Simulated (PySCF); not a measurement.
Gas-phase reaction: C4H8 (isobutene) ⇌ CH4 + C3H4 (allene)

Method: PySCF energies plus ideal-gas RRHO corrections (1 bar). 'Table' is the NASA 1993 thermochemical table (part measured, part estimated). † marks an energy on the PBE0/def2-TZVP geometry and frequencies. MP2 and CCSD(T) freeze the core. All species are closed-shell singlets. MP2 isn't extrapolated to the basis-set limit; its ΔH°(298 K) is 151.2 kJ in def2-SVP and 141.9 kJ in def2-TZVPP. CCSD(T) isn't extrapolated to the basis-set limit. The harmonic model lacks anharmonicity and excited electronic states, which grow with temperature; levels with a mode under 35 cm⁻¹ are left out. Internal rotation in C4H8 (isobutene) is treated as a harmonic vibration of one conformer, which makes the entropy rough.

```csv
level,"ΔH°(298 K), kJ",minus table,"ΔG°(1800 K), kJ"
table,133.4,-,-111.9
CCSD(T)/def2-SVP†,140.2,6.8,-102.4
HF/def2-TZVP†,113.7,-19.7,-128.9
MP2/def2-SVP†,151.2,17.8,-91.4
PBE0/def2-QZVP†,133.1,-0.3,-109.5
ωB97M-V/def2-TZVP†,130.1,-3.3,-112.5
```
